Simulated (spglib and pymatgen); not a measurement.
```xyz
10
Lattice="7.8219 0.0000 0.0000 0.0000 7.8219 0.0000 0.0000 0.0000 3.8267" Properties=species:S:1:pos:R:3 pbc="T T T"
Y      5.2403     1.3293     1.9134
Y      2.5816     6.4926     1.9134
Y      6.4926     5.2403     1.9134
Y      1.3293     2.5816     1.9134
In     3.9110     3.9110     0.0000
In     0.0000     0.0000     0.0000
Au     1.0109     4.9219     0.0000
Au     6.8110     2.9001     0.0000
Au     2.9001     1.0109     0.0000
Au     4.9219     6.8110     0.0000
```

Question: What is the symmetry of this crystal? Give space group, standard cell and sites.

Answer: Tetragonal, point group 4/mmm, Pearson symbol tP10; the primitive cell holds 10 atoms. Sites, in one of the equivalent choices of origin:

Space group P4/mbm (No. 127); a = b = 7.822 Å, c = 3.827 Å, α = β = γ = 90.00°

```csv
atom,site,symmetry,x,y,z
Y,4h,m.2m,0.1700,0.3300,0.5000
In,2a,4/m..,0.0000,0.0000,0.0000
Au,4g,m.2m,0.3708,0.1292,0.0000
```

Structure: Materials Project mp-1079933, relaxed with DFT. Worked out with spglib and pymatgen to 0.01 Å.
